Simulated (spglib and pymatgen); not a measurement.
Space group R-3, hexagonal axes (No. 148); a = 4.753 Å, b = 4.753 Å, c = 12.965 Å, α = 90.00°, β = 90.00°, γ = 120.00°

```csv
atom,site,symmetry,x,y,z
Ni,3a,-3.,0.0000,0.0000,0.0000
Ni,3b,-3.,0.0000,0.0000,0.5000
F,18f,1,0.0198,0.3199,0.0807
```

The cell is strained by +3 % along [001]; perpendicular directions and fractional coordinates are kept.

What space group results, and how do the sites split?

Trigonal, point group -3 (order 6, from 6), Pearson symbol hR8. Geometry alone; nothing is said of energy. Sites in one of the equivalent settings:

Space group R-3, hexagonal axes (No. 148); a = b = 4.7532 Å, c = 13.3542 Å, α = β = 90.00°, γ = 120.00°

```tsv
atom	site	symmetry	x	y	z
Ni	3a	-3.	0.0000	0.0000	0.0000
Ni	3b	-3.	0.0000	0.0000	0.5000
F	18f	1	0.0198	0.3199	0.0807
```

Coordinates from mp-614777 of the Materials Project (computed, not measured). By spglib and pymatgen, symprec 0.01 Å.
